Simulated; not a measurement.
The volume per atom in a series of structures.

Cell A: PbO2 (rutile, P4₂/mnm), 6 atoms in the cell; metallic (partly filled levels) with PBE, k-point mesh 10×8×8 on the run's own vectors.
```
CELL_PARAMETERS angstrom
      0.00000     0.00000     3.44431
      5.08006     0.00000     0.00000
      0.00000     5.08006     0.00000
ATOMIC_POSITIONS crystal
  Pb 0.00000 0.00000 0.00000
  Pb 0.50000 0.50000 0.50000
  O  0.00000 0.30797 0.30797
  O  0.00000 0.69203 0.69203
  O  0.50000 0.19203 0.80797
  O  0.50000 0.80797 0.19203
```

Cell B: PbO2 (Pbcn), 12 atoms in the cell; this is a cell whose start was taken from, or built on, an entry of a structure database, and that this text hasn't matched to a measured one; metallic (partly filled levels) with PBE, k-point mesh 8×6×6 on the run's own vectors.
```
CELL_PARAMETERS angstrom
     -5.10190     0.00000     0.00000
      0.00000     0.00000    -5.57131
      0.00000    -6.06885     0.00000
ATOMIC_POSITIONS crystal
  Pb 0.50000 0.25000 0.82363
  Pb 0.50000 0.75000 0.17637
  Pb 0.00000 0.75000 0.67637
  Pb 0.00000 0.25000 0.32363
  O  0.73359 0.57183 0.90382
  O  0.26641 0.42817 0.09618
  O  0.76641 0.07183 0.59618
  O  0.23359 0.92817 0.40382
  O  0.23359 0.42817 0.59618
  O  0.76641 0.57183 0.40382
  O  0.26641 0.92817 0.90382
  O  0.73359 0.07183 0.09618
```

Computed with an electronic-structure code (plane waves, PAW), the program's default PAW set. Each column's cells are at rest at that level. The structures are the rest points that the relaxations reached, not proven lowest. The meshes named are those of the closing points.

Values (Å³):

```
cell    PBE
----  -----
A     14.81
B     14.38
```

With PBE the value of A exceeds that of B by 0.43 Å³.

The program is a first-principles code.
